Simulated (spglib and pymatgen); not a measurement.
## WOF3 in P2₁2₁2₁

```cif
data_F12O4W4
_chemical_formula_sum 'W4 O4 F12'
_space_group_name_H-M_alt 'P212121'
_space_group_IT_number 19
_space_group_name_Hall 'P 2ac 2ab'
_cell_length_a 4.97041
_cell_length_b 5.54779
_cell_length_c 9.16448
_cell_angle_alpha 90.000
_cell_angle_beta 90.000
_cell_angle_gamma 90.000
loop_
_atom_site_label
_atom_site_type_symbol
_atom_site_symmetry_multiplicity
_atom_site_Wyckoff_symbol
_atom_site_fract_x
_atom_site_fract_y
_atom_site_fract_z
_atom_site_occupancy
W1 W 4 a 0.34869 0.38865 0.14296 1
O1 O 4 a 0.48856 0.12731 0.24798 1
F1 F 4 a 0.16362 0.14515 0.00117 1
F2 F 4 a 0.21211 0.60813 0.00421 1
F3 F 4 a 0.01956 0.39368 0.24212 1
```

What layers does a cut along (001) meet, and what is the surface unit cell?

Surface mesh 4.970 Å × 5.548 Å, angle 90.0°, area 27.57 Å². The stacking repeats (up to a lateral shift) every 9.164 Å. Layers (atoms within 0.1 Å grouped), per mesh:

```csv
layer,height (Å),atoms,gap to next (Å)
1,0.04,F4,1.31
2,1.35,W,0.98
3,2.33,F2 O2,0.98
4,3.31,W,1.31
5,4.62,F4,1.31
6,5.93,W,0.98
7,6.91,F2 O2,0.98
8,7.89,W,1.31
```

Coordinates from mp-753398 of the Materials Project (computed, not measured). By spglib and pymatgen, symprec 0.01 Å.
